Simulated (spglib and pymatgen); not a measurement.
Space group I4mm (No. 107); a = 12.3083 Å, b = 12.3083 Å, c = 8.1063 Å, α = 90.00°, β = 90.00°, γ = 90.00°

```csv
atom,site,symmetry,x,y,z
Hf,2a,4mm,0.0000,0.0000,0.5093
Hf,2a,4mm,0.0000,0.0000,0.0659
Hf,8c,..m,0.2970,0.2970,0.1359
Hf,8d,.m.,0.0000,0.2865,0.1281
Ga,8d,.m.,0.0000,0.1592,0.7956
Ga,8d,.m.,0.1175,0.5000,0.1484
Ga,8c,..m,0.1321,0.1321,0.2872
Ga,16e,1,0.1420,0.3515,0.3842
Ni,8c,..m,0.3375,0.3375,0.4739
Ni,4b,2mm.,0.0000,0.5000,0.4013
Ni,8d,.m.,0.0000,0.2160,0.4849
```

Problem. How many optical modes are there at Γ, of which symmetry, and which show in IR and Raman spectra?

Solution. Point group 4mm, 40 atoms in the primitive cell, 120 modes. Γ = 20A1 + 10A2 + 15B1 + 13B2 + 31E. Acoustic: A1 + E. IR active: 19A1 + 30E. Raman active: 19A1 + 15B1 + 13B2 + 30E. Silent: 10A2. (Labels as in phonopy's character tables, standard setting.)

The structure is the DFT-relaxed one (GGA, GGA+U or r2SCAN) of Materials Project entry mp-30269. Analysis: spglib and pymatgen, 0.01 Å.
